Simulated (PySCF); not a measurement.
Gas-phase reaction: 4 GeCl3 + 2 CCl4 → 4 GeCl4 + C2Cl4

Method: PySCF energies (xtb for GFN2) plus ideal-gas RRHO corrections (1 bar). † marks an energy on the PBE0/def2-TZVP geometry and frequencies; other levels use their own. MP2 freezes the core. 6-31G* has spherical d functions here. Open shells (unrestricted): GeCl3 (multiplicity 2); the rest are closed-shell singlets. GFN2 has no spin-polarisation term. B3LYP is the form with VWN-RPA correlation. Ge: all electrons, no relativistic terms. GeCl3: computed as isolated molecules; such fragments, hydroxides, amides, oligomers or adducts are transient or little studied in the gas. MP2 isn't extrapolated to the basis-set limit; its ΔH°(298 K) is -945.0 kJ in def2-SVP and -946.6 kJ in def2-TZVPP. The harmonic model lacks anharmonicity and excited electronic states, which grow with temperature; levels with a mode under 35 cm⁻¹ are left out. Soft modes under 120 cm⁻¹ make the harmonic entropy rough for C2Cl4.

```
level               ΔE electronic, kJ  ΔH°(298 K), kJ  ΔS°(298 K), J/K  ΔG°(600 K), kJ
------------------  -----------------  --------------  ---------------  --------------
B3LYP/6-31G*                     -772            -760             -232            -622
GFN2-xTB                         -632            -620             -220            -489
HF/6-31G*                        -809            -798             -226            -664
HF/def2-TZVP†                    -841            -830             -227            -695
M06-2X/def2-TZVP†                -882            -870             -227            -735
MP2/def2-TZVPP†                  -958            -947             -227            -812
PBE/def2-SVP                     -785            -773             -229            -637
PBE/def2-TZVP†                   -773            -761             -227            -626
r2SCAN/def2-TZVP†                -837            -826             -227            -691
LDA/def2-TZVP†                   -833            -821             -227            -686
ωB97X-V/def2-TZVP†               -903            -892             -227            -757
```
ΔH° is lowest at MP2/def2-TZVPP† and highest at GFN2-xTB. No reference value is set beside these.
